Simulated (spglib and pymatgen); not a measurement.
**Ho₄Zn₅Ge₆ structure problem**

Space group Cmc2₁ (No. 36); a = 4.223 Å, b = 18.667 Å, c = 15.259 Å, α = β = γ = 90.00°

| atom | site | symmetry | x | y | z |
|---|---|---|---|---|---|
| Ho | 4a | m.. | 0.0000 | 0.0184 | 0.2637 |
| Ho | 4a | m.. | 0.0000 | 0.1748 | 0.8185 |
| Ho | 4a | m.. | 0.0000 | 0.1673 | 0.4604 |
| Ho | 4a | m.. | 0.0000 | 0.0331 | 0.9998 |
| Zn | 4a | m.. | 0.0000 | 0.3448 | 0.4900 |
| Zn | 4a | m.. | 0.0000 | 0.3009 | 0.1392 |
| Zn | 4a | m.. | 0.0000 | 0.6500 | 0.2826 |
| Zn | 4a | m.. | 0.0000 | 0.1517 | 0.1365 |
| Zn | 4a | m.. | 0.0000 | 0.4347 | 0.0787 |
| Ge | 4a | m.. | 0.0000 | 0.2284 | 0.9981 |
| Ge | 4a | m.. | 0.0000 | 0.4306 | 0.3565 |
| Ge | 4a | m.. | 0.0000 | 0.2232 | 0.2781 |
| Ge | 4a | m.. | 0.0000 | 0.5601 | 0.4091 |
| Ge | 4a | m.. | 0.0000 | 0.5674 | 0.1340 |
| Ge | 4a | m.. | 0.0000 | 0.1130 | 0.6464 |

Primitive lattice vectors (Å):
```
 2.1117  -9.3337   0.0000
 2.1117   9.3337   0.0000
 0.0000   0.0000  15.2595
```

Task: Compute the reciprocal basis b1, b2, b3 (a_i·b_j = 2π δ_ij).

Result: rows in 1/Å:
```
 1.4877  -0.3366   0.0000
 1.4877   0.3366   0.0000
 0.0000   0.0000   0.4118
```

Zone volume 0.4124 Å⁻³.

Task: Reduce the Γ-centred 8×8×4 Monkhorst–Pack mesh by symmetry and time reversal: how many points are left?

Result: 63 of 256.

Coordinates from mp-1193486 of the Materials Project (computed, not measured). Worked out with spglib and pymatgen to 0.01 Å.
